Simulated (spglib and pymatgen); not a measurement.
Space group R3m, hexagonal axes (No. 160); a = b = 4.2308 Å, c = 60.3597 Å, α = β = 90.00°, γ = 120.00°

| atom | site | symmetry | x | y | z |
|---|---|---|---|---|---|
| Bi | 3a | 3m | 0.0000 | 0.0000 | 0.1968 |
| Bi | 3a | 3m | 0.0000 | 0.0000 | 0.6940 |
| Bi | 3a | 3m | 0.0000 | 0.0000 | 0.3016 |
| Bi | 3a | 3m | 0.0000 | 0.0000 | 0.8047 |
| Te | 3a | 3m | 0.0000 | 0.0000 | 0.1078 |
| Te | 3a | 3m | 0.0000 | 0.0000 | 0.8934 |
| Te | 3a | 3m | 0.0000 | 0.0000 | 0.3907 |
| S | 3a | 3m | 0.0000 | 0.0000 | 0.9978 |
| S | 3a | 3m | 0.0000 | 0.0000 | 0.5002 |
| S | 3a | 3m | 0.0000 | 0.0000 | 0.6127 |

Q: How many optical modes are there at Γ, of which symmetry, and which show in IR and Raman spectra?

A: Point group 3m, 10 atoms in the primitive cell, 30 modes. Γ = 10A1 + 10E. Acoustic: A1 + E. IR active: 9A1 + 9E. Raman active: 9A1 + 9E. Silent: none. (Labels as in phonopy's character tables, standard setting.)

Coordinates from mp-1227434 of the Materials Project (computed, not measured). Worked out with spglib and pymatgen to 0.01 Å.
